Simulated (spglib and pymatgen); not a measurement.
# CeNi$_{9}$Ge$_{4}$ structure problem

Space group I4/mcm (No. 140); a = b = 7.943 Å, c = 11.700 Å, α = β = γ = 90.00°

```tsv
atom	site	symmetry	x	y	z
Ce	4a	422	0.0000	0.0000	0.2500
Ni	16l	..m	0.1228	0.3772	0.1813
Ni	16k	m..	0.0662	0.2036	0.0000
Ni	4d	m.mm	0.0000	0.5000	0.0000
Ge	16l	..m	0.3243	0.1757	0.1222
```

### Question
Which lines does a powder of this crystal give with neutron radiation (λ = 1.5401 Å)?

### Answer
Simulated powder pattern, neutron, λ = 1.5401 Å (kinematic, ideal powder, no thermal factors, coherent scattering alone; the 30 strongest lines at most, above 1 %, up to 2θ = 90°):

| 2θ (°) | I/Imax (%) | hkl |
|---|---|---|
| 15.13 | 17 | (002) |
| 15.76 | 36 | (110) |
| 38.17 | 25 | (204) |
| 38.98 | 82 | (312) |
| 46.41 | 100 | (215) |
| 46.52 | 28 | (006) |
| 47.34 | 99 | (323) |
| 47.67 | 45 | (314) |
| 47.79 | 82 | (411) |
| 48.35 | 25 | (402) |
| 48.57 | 38 | (330) |
| 51.38 | 11 | (420) |
| 55.90 | 19 | (404) |
| 66.51 | 17 | (440) |
| 69.52 | 14 | (336) |
| 75.17 | 35 | (417) |
| 76.21 | 35 | (525) |
| 76.90 | 25 | (613) |
| 78.21 | 14 | (219) |
| 81.29 | 20 | (543) |
| 81.63 | 24 | (631) |
| 81.67 | 21 | (408) |
| 82.32 | 9.5 | (0 0 10) |
| 83.71 | 39 | (624) |
| 85.03 | 12 | (446) |
| 86.01 | 13 | (428) |
| 86.55 | 35 | (710)+(550) |
| 86.91 | 22 | (329) |
| 88.53 | 13 | (712)+(552) |
| 89.27 | 18 | (545) |

The structure is the DFT-relaxed one (GGA, GGA+U or r2SCAN) of Materials Project entry mp-1193206. Worked out with spglib and pymatgen to 0.01 Å.
